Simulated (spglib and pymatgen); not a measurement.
Dy3Y in P6₃/mmc

Space group P6₃/mmc (No. 194); a = b = 7.2969 Å, c = 5.6100 Å, α = β = 90.00°, γ = 120.00°

```
atom  site  symmetry       x       y       z
----  ----  --------  ------  ------  ------
Y       2d      -6m2  0.6667  0.3333  0.2500
Dy      6h       mm2  0.1662  0.3324  0.2500
```

### Question
Generate every atomic position in the conventional cell.

### Answer
8 atoms, in fractional coordinates:

| atom | x | y | z |
|---|---|---|---|
| Y | 0.3333 | 0.6667 | 0.7500 |
| Y | 0.6667 | 0.3333 | 0.2500 |
| Dy | 0.1662 | 0.3324 | 0.2500 |
| Dy | 0.1662 | 0.8338 | 0.2500 |
| Dy | 0.3324 | 0.1662 | 0.7500 |
| Dy | 0.6676 | 0.8338 | 0.2500 |
| Dy | 0.8338 | 0.1662 | 0.7500 |
| Dy | 0.8338 | 0.6676 | 0.7500 |

The structure is the DFT-relaxed one (GGA, GGA+U or r2SCAN) of Materials Project entry mp-1184145. Worked out with spglib and pymatgen to 0.01 Å.
